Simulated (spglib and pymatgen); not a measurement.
Y$_{2}$Co$_{17}$H$_{3}$: one structure

A powder of Y₂Co₁₇H₃ is trigonal.

Simulated powder pattern, Co Kα, λ = 1.79026 Å (kinematic, ideal powder, no thermal factors, no anomalous dispersion; the 18 strongest lines at most, above 1 %, up to 2θ = 90°):

| 2θ (°) | I/Imax (%) |
|---|---|
| 16.54 | 13 |
| 35.90 | 20 |
| 43.40 | 34 |
| 45.34 | 35 |
| 50.55 | 75 |
| 51.11 | 100 |
| 52.28 | 15 |
| 52.78 | 37 |
| 52.84 | 22 |
| 57.54 | 54 |
| 59.09 | 13 |
| 59.80 | 8.6 |
| 61.96 | 8.1 |
| 74.74 | 13 |
| 75.55 | 9.5 |
| 75.69 | 11 |
| 76.09 | 14 |
| 85.35 | 12 |

**Question.** Assign Miller indices and find the cell.

**Answer.** Centring R, a = b = 8.3866 Å, c = 12.0835 Å, α = β = 90.00°, γ = 120.00°. Lines: 16.54° (1 0 -1 1), 35.90° (1 1 -2 3), 43.40° (3 0 -3 0), 45.34° (0 2 -2 4), 50.55° (2 2 -4 0), 51.11° (3 0 -3 3)+(0 3 -3 3), 52.28° (2 1 -3 4), 52.78° (0006), 52.84° (2 0 -2 5), 57.54° (2 2 -4 3), 59.09° (1 1 -2 6), 59.80° (4 0 -4 1), 61.96° (0 4 -4 2), 74.74° (1 4 -5 3)+(4 1 -5 3), 75.55° (2 1 -3 7), 75.69° (3 2 -5 4), 76.09° (2 2 -4 6), 85.35° (3 3 -6 3). The structure behind the pattern has space group R-3m, hexagonal axes (No. 166); the lines alone need not fix it.

Structure: Materials Project mp-1191845, relaxed with DFT. Worked out with spglib and pymatgen to 0.01 Å.
